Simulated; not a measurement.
System: interstitial H in Si2N2O (Cmc2_1) (charge state +1). All values below come from PBE, PAW (plane waves to 420 eV).

Settings: 80 host sites, the relaxed PBE lattice, the Γ point alone, smearing 0.01 eV, spin-restricted, no image-charge correction. Energies are static. The charge state is imposed; whether it is stable for some Fermi level was not computed. Sites that were not tried may lie lower.

Barriers: single points on a 2×2×2 k-point mesh shifted by half a step at the bands' geometries.

The step: one H atom jumps by itself. Atoms about the jump, Cartesian Å from the middle of the jump, before and after:

```
atom     x0     y0     z0     x1     y1     z1
----  -----  -----  -----  -----  -----  -----
H1    -0.21  -0.69  -0.91   0.21   0.69   0.91
N2     1.42   0.21   1.22   1.15   0.30   1.14
N3     0.69  -1.12  -1.19   0.85  -1.20  -1.26
Si4    1.85   0.12  -0.43   1.79   0.06  -0.57
Si5    0.48  -1.05   1.99   0.44  -1.15   2.02
O6    -1.10  -0.73   1.68  -1.11  -0.76   1.73
N7     1.43   1.58  -1.23   1.42   1.59  -1.26
Si8    0.46  -2.81  -0.42   0.49  -2.73  -0.50
N9     0.87  -2.58   1.22   0.90  -2.57   1.19
Si10   0.47  -1.05  -3.02   0.47  -1.05  -2.95
Si11   1.80   1.74   1.99   1.81   1.81   2.00
O12   -1.10   2.46  -0.73  -1.09   2.46  -0.69
Si13   0.47   2.84  -0.47   0.49   2.86  -0.50
```

Q: Predict the transition state.

A: 
```
atom      x      y      z
----  -----  -----  -----
H1     0.30  -0.23   0.02
N2     1.22   0.19   1.06
N3     0.76  -1.08  -1.14
Si4    1.94   0.11  -0.55
Si5    0.45  -1.12   2.01
O6    -1.11  -0.76   1.74
N7     1.49   1.62  -1.25
Si8    0.48  -2.74  -0.45
N9     0.87  -2.59   1.23
Si10   0.45  -1.01  -2.93
Si11   1.72   1.73   1.94
O12   -1.09   2.47  -0.73
Si13   0.49   2.86  -0.50
```
It lies 2.05 eV above the start and 1.84 eV above the end. The saddle point's order was not checked.
